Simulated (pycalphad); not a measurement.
Source of the numbers: pycalphad with the COST 507 light-alloy database (1999); pressure 1 atm. These are 1990s assessments: newer ones move some temperatures and phases. Diffusion is slow at the low end, where real alloys seldom reach equilibrium.

Molar enthalpy of Cu-0.9Ni (at.%) in equilibrium (SER reference):

```
T (K)  H (kJ/mol)  phases
-----  ----------  ------
1950        61.36  LIQUID
1850        58.21  LIQUID
1750        55.06  LIQUID
1650        51.91  LIQUID
1550        48.76  LIQUID
1450        45.62  LIQUID
1400        44.05  LIQUID
1350        29.16  FCC_A1
1300        27.67  FCC_A1
1250        26.19  FCC_A1
1150        23.26  FCC_A1
1050        20.36  FCC_A1
950         17.50  FCC_A1
850         14.69  FCC_A1
750         11.91  FCC_A1
650          9.19  FCC_A1
550          6.51  FCC_A1
```

Cooling from 1400 K to 1350 K, across the freezing range, releases 14.9 kJ/mol, or 234 J/g. The slope is 31 J/(mol K) in the liquid and 30 J/(mol K) just below the solidus, where it includes any heat of precipitation. Liquidus 1363 K, solidus 1361 K. Changes were sought between steps of 50 K, so a narrower field can be missed.

FCC_A1 is fcc.
